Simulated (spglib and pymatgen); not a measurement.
Simulated powder pattern, Co Kα, λ = 1.79026 Å (kinematic, ideal powder, no thermal factors, no anomalous dispersion; the 14 strongest lines at most, above 1 %, up to 2θ = 90°):

```
2θ (°)  I/Imax (%)
------  ----------
14.88          5.4
29.47          3.5
33.17          100
42.57           57
45.73           14
52.27           42
55.34           12
63.32           16
69.61           14
70.50           11
71.94           22
79.60          4.2
86.51           14
88.18          6.5
```

Problem. Pick the candidate that matches the pattern.
A) Eu(ZnSb)2, P-3m1 (No. 164), a = b = 4.5109 Å, c = 7.5225 Å, α = β = 90.00°, γ = 120.00°
B) Eu(ZnP)2, P-3m1 (No. 164), a = b = 4.0642 Å, c = 6.9107 Å, α = β = 90.00°, γ = 120.00°
C) Eu(ZnAs)2, P-3m1 (No. 164), a = b = 4.2070 Å, c = 7.0876 Å, α = β = 90.00°, γ = 120.00°
D) Mg2ZnP2, P3m1 (No. 156), a = b = 4.0141 Å, c = 6.5439 Å, α = β = 90.00°, γ = 120.00°

Solution. B, Eu(ZnP)2, P-3m1 (No. 164), a = b = 4.0642 Å, c = 6.9107 Å, α = β = 90.00°, γ = 120.00°

Other candidates: Mg2ZnP2, DFT-relaxed, Materials Project mp-1222129; Eu(ZnSb)2, DFT-relaxed, Materials Project mp-1069042; Eu(ZnAs)2, DFT-relaxed, Materials Project mp-1017559.

The structure is the DFT-relaxed one (GGA, GGA+U or r2SCAN) of Materials Project entry mp-1069383. By spglib and pymatgen, symprec 0.01 Å.
